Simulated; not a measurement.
# Mg on Rh(111): change of the work function, part 3 of 4

How does Mg on the fcc site change the work function of Rh(111) as the layer fills?

Plane-wave DFT, PBE, built-in PAW.

So far, work function, upper face (eV): step 2 (the clean slab) 5.17; step 3 (37 atoms, coverage 0.111 ML, cell 3x3) 3.63.

### 4. Adsorbate added, k-mesh 6×6×1, coverage 0.25 ML

System of this step: Mg/Rh(111). The cell holds 17 atoms: 16 Rh and 1 Mg. Its edges and angles: a = 5.374 Å, b = 5.374 Å, c = 27.042 Å, α = 90.0°, β = 90.0°, γ = 60.0°. Vacuum lies along c.

Another coverage, to see how the dipoles act on each other as their distance changes.

input.yaml reads:

```yaml
crystal:
  lattice:
    - [5.374011537, -1.0e-10, 0.0]
    - [2.6870057685, 4.6540305112, 0.0]
    - [0.0, 0.0, 27.0415980123]
  atoms:
    - { symbol: Rh, position: [0.0, 0.0, 0.3328205676] }
    - { symbol: Rh, position: [0.1666666667, 0.1666666667, 0.4139522752] }
    - { symbol: Rh, position: [0.3333333333, 0.3333333333, 0.4949444203] }
    - { symbol: Rh, position: [0.0, 0.0, 0.5759204935] }
    - { symbol: Rh, position: [0.0, 0.5, 0.3328205676] }
    - { symbol: Rh, position: [0.1666666667, 0.6666666667, 0.4139522752] }
    - { symbol: Rh, position: [0.3333333333, 0.8333333333, 0.4949444203] }
    - { symbol: Rh, position: [0.0, 0.5, 0.5759204935] }
    - { symbol: Rh, position: [0.5, 0.0, 0.3328205676] }
    - { symbol: Rh, position: [0.6666666667, 0.1666666667, 0.4139522752] }
    - { symbol: Rh, position: [0.8333333333, 0.3333333333, 0.4949444203] }
    - { symbol: Rh, position: [0.5, 0.0, 0.5759204935] }
    - { symbol: Rh, position: [0.5, 0.5, 0.3328205676] }
    - { symbol: Rh, position: [0.6666666667, 0.6666666667, 0.4139522752] }
    - { symbol: Rh, position: [0.8333333333, 0.8333333333, 0.4949444203] }
    - { symbol: Rh, position: [0.5, 0.5, 0.5759204935] }
    - { symbol: Mg, position: [0.1666666667, 0.1666666667, 0.6671794324] }
kpoints:
  mp_grid: { grid: [6, 6, 1] }
hamiltonian:
  xc: pbe
scf:
  occupations: { method: fermi_dirac, width: 0.1 }
  convergence: { dr2_threshold: 1.0e-08 }
efield:
  axis: 3
  dipole_correction: true
  ramp_position: 0.97
  ramp_width: 0.06
relax:
  f_tol: 0.02
  max_steps: 60
  constraints: [{ sites: [0, 1, 4, 5, 8, 9, 12, 13] }]
output:
  dos: { projected: true, e_range: [-8, 4] }
  write_potential: true
  write_density: true
  volumetric_format: npy
  elf: true
```

Launch:

```sh
dft run input.yaml --threads 4 --pin off --max-ram 16384MiB --backend cpu --events-out ev --progress --plain --runs-dir out
```

Numbers of over 12 decimals in the logs are rounded to 6 here.

Output:

```text
[...]
Crystal: 17 atoms, lattice volume = 676.332 Å³
Basis set: ecut = 420 eV, 13117 PW (Γ), exchange–correlation on 72×72×384 points (8 copies of the dense FFT grid, shifted against one another)
Bands: 170, of which v1, the nominal top of the filled ones, is band 141 counted from 1 (140 counted from 0)
Symmetry: 6 space group operations
[...]
k-points: 7 of 36 (time reversal used)
[...]
SCF iter   1: F=—  HF=-104364.401247 eV  |F-HF|=—  |Δ(HF+E_count)|=         —  Δρ=5.37e-3  dr2=1.64e0  ethr=1.77e-3  p=0.301 e·Å  D=8.05e-2 V/Å  ΔV_dip=-2.18 eV  dr2_dipole=3.70e-4  V_vac-E_F(+/−)=2.78/4.96 eV  ⟨swp⟩=7.4  Hψ=4842  notcnv=0  defer=16
[...]
SCF iter  11: F=-104364.372955 eV  HF=-104364.372955 eV  |F-HF|=1.28e-8  |Δ(HF+E_count)|=   5.73e-8  Δρ=5.49e-7  dr2=4.40e-9  ethr=3.55e-12  p=0.272 e·Å  D=7.26e-2 V/Å  ΔV_dip=-1.96 eV  dr2_dipole=1.33e-11  V_vac-E_F(+/−)=3.20/5.17 eV  ⟨swp⟩=15.6  Hψ=8656  notcnv=0
SCF 1 converged in 11 iterations: F = -104364.372955 eV  dr2 = 4.40e-9
[...]
relax step   1: F+E_penalty+E_count = -104364.37295533 eV  Δ(F+E_penalty+E_count) = +0.000e0 eV  max|allowed force component| = 1.283e0 eV/Å  Δτ_max = 0.0000 Å  (11 SCF iters, accepted)
[...]
SCF iter  11: F=-104364.610689 eV  HF=-104364.610689 eV  |F-HF|=8.40e-9  |Δ(HF+E_count)|=   4.18e-8  Δρ=3.49e-7  dr2=2.78e-9  ethr=1.00e-12  p=0.299 e·Å  D=7.99e-2 V/Å  ΔV_dip=-2.16 eV  dr2_dipole=1.09e-9  V_vac-E_F(+/−)=3.01/5.17 eV  ⟨swp⟩=9.9  Hψ=7609  notcnv=0
SCF 2 converged in 11 iterations: F = -104364.610689 eV  dr2 = 2.78e-9
relax step   2: F+E_penalty+E_count = -104364.61068949 eV  Δ(F+E_penalty+E_count) = -2.377e-1 eV  max|allowed force component| = 8.197e-1 eV/Å  Δτ_max = 0.1915 Å  (11 SCF iters, accepted)
[...]
SCF iter  10: F=-104364.688375 eV  HF=-104364.688375 eV  |F-HF|=4.90e-8  |Δ(HF+E_count)|=   9.62e-8  Δρ=7.92e-7  dr2=8.55e-9  ethr=1.00e-12  p=0.316 e·Å  D=8.45e-2 V/Å  ΔV_dip=-2.29 eV  dr2_dipole=7.44e-10  V_vac-E_F(+/−)=2.89/5.17 eV  ⟨swp⟩=15.1  Hψ=8935  notcnv=0
SCF 3 converged in 10 iterations: F = -104364.688375 eV  dr2 = 8.55e-9
relax step   3: F+E_penalty+E_count = -104364.68837535 eV  Δ(F+E_penalty+E_count) = -7.769e-2 eV  max|allowed force component| = 1.864e-1 eV/Å  Δτ_max = 0.1949 Å  (10 SCF iters, accepted)
[...]
relax step   4: F+E_penalty+E_count = -104364.69453556 eV  Δ(F+E_penalty+E_count) = -6.160e-3 eV  max|allowed force component| = 5.580e-2 eV/Å  Δτ_max = 0.0302 Å  (10 SCF iters, accepted)
SCF iter   1: F=—  HF=-104364.694603 eV  |F-HF|=—  |Δ(HF+E_count)|=         —  Δρ=1.05e-3  dr2=2.92e-2  ethr=1.65e-4  p=0.314 e·Å  D=8.41e-2 V/Å  ΔV_dip=-2.27 eV  dr2_dipole=1.02e-2  V_vac-E_F(+/−)=2.90/5.17 eV  ⟨swp⟩=2.3  Hψ=1827  notcnv=0  defer=47
[...]
SCF iter   9: F=-104364.695525 eV  HF=-104364.695525 eV  |F-HF|=6.56e-9  |Δ(HF+E_count)|=   6.11e-8  Δρ=3.20e-7  dr2=1.64e-9  ethr=3.55e-12  p=0.315 e·Å  D=8.42e-2 V/Å  ΔV_dip=-2.28 eV  dr2_dipole=9.64e-13  V_vac-E_F(+/−)=2.89/5.17 eV  ⟨swp⟩=10.0  Hψ=8067  notcnv=0
SCF 5 converged in 9 iterations: F = -104364.695525 eV  dr2 = 1.64e-9
relax step   5: F+E_penalty+E_count = -104364.69552454 eV  Δ(F+E_penalty+E_count) = -9.890e-4 eV  max|allowed force component| = 6.822e-3 eV/Å  Δτ_max = 0.0144 Å  (9 SCF iters, accepted)
[...]
SCF converged after 9 iterations
Free energy (F): -104364.695525 eV
[...]
Internal energy: -104363.813634 eV  (E = F + TS)
E sigma→0 (E₀):  -104364.254579 eV
Entropy (-TS):   -0.881890 eV (-51.876 meV/atom)
Fermi energy:    4.892742 eV
Dipole field:    D = 0.084170 V/Å  (p = 0.314599 e·Å, saw-weighted, corrected)
Work function:   Φ+ = 2.8941 eV   Φ− = 5.1702 eV
[...]
--- Forces (eV/Å), atoms counted from 1 ---
  atom   1  Rh    -0.00494158    -0.00285302     0.06788170
  atom   2  Rh     0.00000000     0.00000000     0.04981683
  atom   3  Rh    -0.00301124    -0.00173854     0.00077919
  atom   4  Rh    -0.00414844    -0.00239510    -0.00156048
  atom   5  Rh     0.00000000     0.00570605     0.06788170
  atom   6  Rh     0.05509633    -0.03180988    -0.11367277
  atom   7  Rh     0.00000000     0.00347708     0.00077919
  atom   8  Rh     0.00000000     0.00479020    -0.00156048
  atom   9  Rh     0.00494158    -0.00285302     0.06788170
  atom  10  Rh     0.00000000     0.06361976    -0.11367277
  atom  11  Rh     0.00301124    -0.00173854     0.00077919
  atom  12  Rh     0.00414844    -0.00239510    -0.00156048
  atom  13  Rh     0.00000000     0.00000000     0.09859552
  atom  14  Rh    -0.05509633    -0.03180988    -0.11367277
  atom  15  Rh     0.00000000     0.00000000    -0.00682248
  atom  16  Rh     0.00000000     0.00000000    -0.00042723
  atom  17  Mg     0.00000000     0.00000000    -0.00144033
  max |Σ_I F_I| component: 5.26e-6 eV/Å
--- Band table (eV; the first three rows and the last of 7) ---
  k-point 0: bands = [... 137 lower, 5.2437, 5.3407, 5.3407, 5.4394, 5.5122, 5.5122, 5.5141, 5.6600, ... 25 higher]
  k-point 1: bands = [... 137 lower, 5.1181, 5.1581, 5.1584, 5.2243, 5.2509, 5.2819, 5.2828, 5.3591, ... 25 higher]
  k-point 2: bands = [... 137 lower, 4.4669, 4.6269, 4.7255, 4.7743, 4.8218, 4.8542, 4.9484, 4.9612, ... 25 higher]
  k-point 6: bands = [... 137 lower, 4.5799, 4.6096, 4.6224, 4.6788, 4.6861, 4.9332, 4.9968, 5.0515, ... 25 higher]
--- Relaxed structure (5 steps of the walk, 5 accepted, 0 SCFs on fresh bases) ---
  F+E_penalty+E_count = -104364.69552454 eV   max|allowed force component| = 6.822e-3 eV/Å
  atoms:
    - { symbol: Rh, position: [-1.7959490104491815e-17, -1.7959490104491818e-17, 0.332821] }
    - { symbol: Rh, position: [0.166667, 0.166667, 0.413952] }
    - { symbol: Rh, position: [0.333737, 0.333737, 0.495784] }
    - { symbol: Rh, position: [-0.00333448, -0.00333448, 0.576447] }
    - { symbol: Rh, position: [0.0, 0.500000, 0.332821] }
    - { symbol: Rh, position: [0.166667, 0.666667, 0.413952] }
    - { symbol: Rh, position: [0.333737, 0.832525, 0.495784] }
    - { symbol: Rh, position: [-0.00333448, 0.506669, 0.576447] }
    - { symbol: Rh, position: [0.500000, -1.7959490104895715e-17, 0.332821] }
    - { symbol: Rh, position: [0.666667, 0.166667, 0.413952] }
    - { symbol: Rh, position: [0.832525, 0.333737, 0.495784] }
    - { symbol: Rh, position: [0.506669, -0.00333448, 0.576447] }
    - { symbol: Rh, position: [0.500000, 0.500000, 0.332821] }
    - { symbol: Rh, position: [0.666667, 0.666667, 0.413952] }
    - { symbol: Rh, position: [0.833333, 0.833333, 0.494270] }
    - { symbol: Rh, position: [0.500000, 0.500000, 0.578319] }
    - { symbol: Mg, position: [0.166667, 0.166667, 0.652979] }
```

Wall time 2.5 min (4 threads of Arm Neoverse V1, shared host); peak memory 2.7 GiB.

Step by step:

| step | energy less that of the first step (eV) | largest force component (eV/Å) |
| --- | --- | --- |
| 1 | 0.0000 | 1.2833 |
| 2 | -0.2377 | 0.8197 |
| 3 | -0.3154 | 0.1864 |
| 4 | -0.3216 | 0.0558 |
| 5 | -0.3226 | 0.0068 |

The run keeps the 6 symmetry operations that it works with, so distortions that break them were not tested.

The atoms that moved most (Å):

| atom | dx | dy | dz | length |
| --- | --- | --- | --- | --- |
| Mg17 | 0.000 | 0.000 | -0.384 | 0.384 |
| Rh16 | 0.000 | 0.000 | 0.065 | 0.065 |
| Rh4 | -0.027 | -0.016 | 0.014 | 0.034 |
| Rh8 | 0.000 | 0.031 | 0.014 | 0.034 |
| Rh12 | 0.027 | -0.016 | 0.014 | 0.034 |
| Rh3 | 0.003 | 0.002 | 0.023 | 0.023 |
| Rh7 | 0.000 | -0.004 | 0.023 | 0.023 |
| Rh11 | -0.003 | 0.002 | 0.023 | 0.023 |

Final coordinates:

```xyz
17
Lattice="5.3740 0.0000 0.0000 2.6870 4.6540 0.0000 0.0000 0.0000 27.0416" Properties=species:S:1:pos:R:3
Rh    0.0000    0.0000    9.0000
Rh    1.3435    0.7757   11.1939
Rh    2.6903    1.5532   13.4068
Rh   -0.0269   -0.0155   15.5880
Rh    1.3435    2.3270    9.0000
Rh    2.6870    3.1027   11.1939
Rh    4.0305    3.8746   13.4068
Rh    1.3435    2.3581   15.5880
Rh    2.6870    0.0000    9.0000
Rh    4.0305    0.7757   11.1939
Rh    5.3708    1.5532   13.4068
Rh    2.7139   -0.0155   15.5880
Rh    4.0305    2.3270    9.0000
Rh    5.3740    3.1027   11.1939
Rh    6.7175    3.8784   13.3659
Rh    4.0305    2.3270   15.6387
Mg    1.3435    0.7757   17.6576
```

Numbers from this step:

- energy at zero smearing: -104364.2546 eV
- work function, upper face: 2.894 eV
- work function, lower face: 5.170 eV
- dipole along the normal: 0.3146 e·Å
- step between the vacuum levels: -2.276 eV

The density of states has structure finer than the step of the table below, so its rows give means over 0.25 eV, whole bins alone (the curve runs from -8 to 1.98 eV). Peaks (eV: height): -3.850: 55.8, -2.890: 73.4, -2.830: 46.2, -2.740: 87.3, -1.590: 48.6, -1.530: 49.7, 0.240: 68.1.

Density of states against energy, zero at the Fermi level; means over each step:

| energy (eV) | density of states (states/eV a cell) |
| --- | --- |
| -7.75 | 0 |
| -7.50 | 0.0679 |
| -7.25 | 0.864 |
| -7.00 | 0.876 |
| -6.75 | 1.01 |
| -6.50 | 1.07 |
| -6.25 | 1.89 |
| -6.00 | 3.86 |
| -5.75 | 10.2 |
| -5.50 | 20.3 |
| -5.25 | 25.0 |
| -5.00 | 29.5 |
| -4.75 | 22.5 |
| -4.50 | 22.7 |
| -4.25 | 21.9 |
| -4.00 | 16.7 |
| -3.75 | 26.1 |
| -3.50 | 18.8 |
| -3.25 | 21.0 |
| -3.00 | 32.4 |
| -2.75 | 43.1 |
| -2.50 | 31.9 |
| -2.25 | 28.7 |
| -2.00 | 22.8 |
| -1.75 | 19.6 |
| -1.50 | 32.1 |
| -1.25 | 17.5 |
| -1.00 | 22.5 |
| -0.75 | 31.4 |
| -0.50 | 26.3 |
| -0.25 | 22.4 |
| 0.00 | 26.8 |
| 0.25 | 34.4 |
| 0.50 | 30.0 |
| 0.75 | 17.1 |
| 1.00 | 8.66 |
| 1.25 | 3.06 |
| 1.50 | 8.52 |
| 1.75 | 5.07 |

Projected DOS per atom over height of the atomic layer and energy from the Fermi level. Layers: Rh4 Rh4 Rh4 Rh4 Mg from below.

Values in states/eV, 22 rows by 5 columns, each cell a mean:
```
0.27 0.25 0.24 0.34 0.05
0.26 0.23 0.26 0.30 0.25
0.83 0.75 0.74 0.80 0.53
1.79 2.09 2.11 1.57 0.58
1.78 1.38 1.27 1.70 0.40
1.93 1.40 1.32 1.99 0.19
2.00 1.21 1.36 1.77 0.20
1.68 1.31 1.41 1.59 0.19
1.85 0.98 0.98 1.60 0.25
2.33 1.57 1.65 2.17 0.30
2.07 2.08 2.07 2.32 0.36
1.20 1.47 1.44 1.47 0.26
1.12 1.30 1.33 1.33 0.22
1.27 1.12 1.10 1.33 0.05
1.40 1.47 1.39 1.39 0.05
1.12 2.26 2.24 1.23 0.05
0.50 1.83 1.81 0.57 0.04
0.12 0.48 0.45 0.18 0.02
0.03 0.13 0.12 0.05 0.00
0.02 0.09 0.09 0.03 0.00
0.01 0.05 0.06 0.02 0.00
0.00 0.00 0.00 0.00 0.00
```
Columns: height of the atomic layer (Å) from 9 to 17.7; rows upwards: energy from the Fermi level (eV) from -7.96 to 1.95.

ELF in the ca plane at fractional y = 0.167, with atoms of Rh and Mg within 0.2 Å of it. It is the smooth field of the valence electrons, not physical close to the nuclei.

Ten even steps from '0' (0.00) to '9' (0.85), each cell a mean:
```
45422222222245422234433432247875320000000000
44422222222245422234432345555542100000000000
33222245532223322223322233332110000000000000
32222478852322222222332221110000000000000000
33332589862333222223333221100000000000000000
22222478752322222222222222110000000000000000
33322245432223322223322333333211000000000000
45422222222245422234433344556543100000000000
44422223222244422234433422237876421000000000
33222245532223322222233212104898642000000000
32222478852322222222332144411799753100000000
33332589862233222223342242421799853100000000
22222478752322222222333134412799752100000000
33322245432223322223333211114898631000000000
```
Columns run along c (16.0 Å, from fractional 0.32 to 0.91 of the cell), rows up along a (5.4 Å). Atoms in or near the plane, at fractional coordinates: Rh at (0.41, 0.17), Rh at (0.41, 0.67), Mg at (0.65, 0.17).

Valence density in the ca plane at fractional y = 0.167, with atoms of Rh and Mg within 0.2 Å of it. It is the smooth field of the valence electrons, not physical close to the nuclei.

Values in e/Å³, 8 rows by 16 columns, each cell a mean:
```
 2  0  0  0  1  1  1  1  0  0  0  0  0  0  0  0
 1  0  3  1  1  1  0  1  0  0  0  0  0  0  0  0
 0  1  9  4  0  0  0  0  0  0  0  0  0  0  0  0
 1  0  3  1  0  0  0  1  0  0  0  0  0  0  0  0
 2  0  0  0  1  1  1  1  0  0  0  0  0  0  0  0
 1  0  3  1  1  1  0  1  0  1  0  0  0  0  0  0
 0  1  9  4  0  0  0  0  2 12  0  0  0  0  0  0
 1  0  3  1  0  0  0  1  0  2  0  0  0  0  0  0
```
Columns run along c (16.0 Å, from fractional 0.32 to 0.91 of the cell), rows up along a (5.4 Å). Atoms in or near the plane, at fractional coordinates: Rh at (0.41, 0.17), Rh at (0.41, 0.67), Mg at (0.65, 0.17).

Electrostatic potential energy in the ca plane at fractional y = 0.167, with atoms of Rh and Mg within 0.2 Å of it. With pseudopotentials it is smooth inside the atoms' cores, unlike the true potential.

Ten even steps from '0' (-61 eV) to '9' (9 eV), each cell a mean:
```
64689998999865589875689999999999999999999999
65689988899865589875689999999999999999999999
87899853479987899987899999999999999999999999
99998500048999999999999999999999999999999999
99998400028999999999999999999999999999999999
98998610048999999999999999999999999999999999
77789864589987789987789999999999999999999999
64689998899865589875689999999999999999999999
65689988899865689875689998999999999999999999
87899853479987899988899876789999999999999999
99998500048999999999999731378999999999999999
99998400028999999999998600168999999999999999
99998510048999999999999731378999999999999999
77789864689987789987789887789999999999999999
```
Columns run along c (16.0 Å, from fractional 0.32 to 0.91 of the cell; values clipped at the 3rd and 97th percentile), rows up along a (5.4 Å). Atoms in or near the plane, at fractional coordinates: Rh at (0.41, 0.17), Rh at (0.41, 0.67), Mg at (0.65, 0.17).

The relaxation took 5 steps and lowered the energy by 0.32 eV; the largest force on the free atoms ends at 0.0068 eV/Å.

By hand: a sheet of dipoles makes a step −p/(ε₀A) in the electron's potential. With e/ε₀ = 180.95 V·Å, p = 0.3146 e·Å and A = 25.01 Å², that is −180.95 × (0.3146) / 25.01 = -2.276 eV, and the two vacuum levels of the run differ by -2.276 eV.

The covered face has 2.89 eV, -2.27 eV against the clean one; the bare back face has moved by +0.00 eV, a measure of how thin the slab is.

### 5. The covered slab, k-mesh 6×6×1, coverage 0.5 ML

System of this step: Mg/Rh(111). The cell holds 18 atoms: 16 Rh and 2 Mg. Cell: a = 5.374 Å, b = 5.374 Å, c = 27.042 Å, α = 90.0°, β = 90.0°, γ = 60.0°. Vacuum lies along c.

Another coverage, to see how the dipoles act on each other as their distance changes.

Changes to input.yaml since step 4:

```diff
@@ -23,2 +23,3 @@
     - { symbol: Mg, position: [0.1666666667, 0.1666666667, 0.6671794324] }
+    - { symbol: Mg, position: [0.6666666667, 0.1666666667, 0.6671794324] }
 kpoints:
```

Output:

```text
[...]
Crystal: 18 atoms, lattice volume = 676.332 Å³
Basis set: ecut = 420 eV, 13117 PW (Γ), exchange–correlation on 72×72×384 points (8 copies of the dense FFT grid, shifted against one another)
Bands: 176, of which v1, the nominal top of the filled ones, is band 146 counted from 1 (145 counted from 0)
Symmetry: 4 space group operations
[...]
- { symbol: Rh, position: [-0.00074906, 0.501498, 0.578752] }
[...]
- { symbol: Rh, position: [0.5, 0.500000, 0.332821] }
    - { symbol: Rh, position: [0.666667, 0.666667, 0.413952] }
    - { symbol: Rh, position: [0.833526, 0.832949, 0.494484] }
    - { symbol: Rh, position: [0.499251, 0.501498, 0.578752] }
    - { symbol: Mg, position: [0.198102, 0.103796, 0.657440] }
    - { symbol: Mg, position: [0.698102, 0.103796, 0.657440] }
[key lines of the parts left out:]
SCF converged after 9 iterations
Free energy (F): -106289.006957 eV
Fermi energy:    4.951530 eV
Dipole field:    D = 0.052825 V/Å  (p = 0.197439 e·Å, saw-weighted, corrected)
Work function:   Φ+ = 3.7342 eV   Φ− = 5.1627 eV
```

The job ended after 4.9 min (4 threads; peak memory 3.2 GiB).

[end of part 3 of 4]

[Logs are printed without paths, hosts, clocks, repeated set-up lines and the standing remarks that a program may print on its own settings, such as how far it seeks lower states.]

[Hosts, paths, dates, database ids (printed as entryN), source tags and the programs' standing remarks are cut or masked in the printed files.]

[Maps of the electrostatic potential energy from the program leave out the sawtooth potential of an applied field or a dipole correction, so their vacuum need not be flat; planar profiles and work functions include it.]

[The density of states shown here was stored with 400 of the rows of the run's finer table, so its peaks can read low, often by over a quarter, or be missed, and its means over a window can be off by a tenth or more.]
